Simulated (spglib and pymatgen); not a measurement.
```cif
data_Br54Cs18Tb12
_chemical_formula_sum 'Cs18 Tb12 Br54'
_space_group_name_H-M_alt 'R-3c :H'
_space_group_IT_number 167
_space_group_name_Hall '-R 3 2"c'
_cell_length_a 13.73631
_cell_length_b 13.73631
_cell_length_c 19.60090
_cell_angle_alpha 90.000
_cell_angle_beta 90.000
_cell_angle_gamma 120.000
loop_
_atom_site_label
_atom_site_type_symbol
_atom_site_symmetry_multiplicity
_atom_site_Wyckoff_symbol
_atom_site_fract_x
_atom_site_fract_y
_atom_site_fract_z
_atom_site_occupancy
Cs1 Cs 18 e 0.33814 0.33814 0.75000 1
Tb1 Tb 12 c 0.00000 0.00000 0.15022 1
Br1 Br 36 f 0.17913 0.00685 0.08689 1
Br2 Br 18 e 0.15713 0.15713 0.25000 1
```

Decompose the zone-centre vibrations into irreducible representations and say which are IR or Raman active.

Point group -3m, 28 atoms in the primitive cell, 84 modes. Γ = 6A1g + 8A2g + 14Eg + 6A1u + 8A2u + 14Eu. Acoustic: A2u + Eu. IR active: 7A2u + 13Eu. Raman active: 6A1g + 14Eg. Silent: 8A2g + 6A1u. (Labels as in phonopy's character tables, standard setting.)

Structure: Materials Project mp-669304, relaxed with DFT. Analysis: spglib and pymatgen, 0.01 Å.
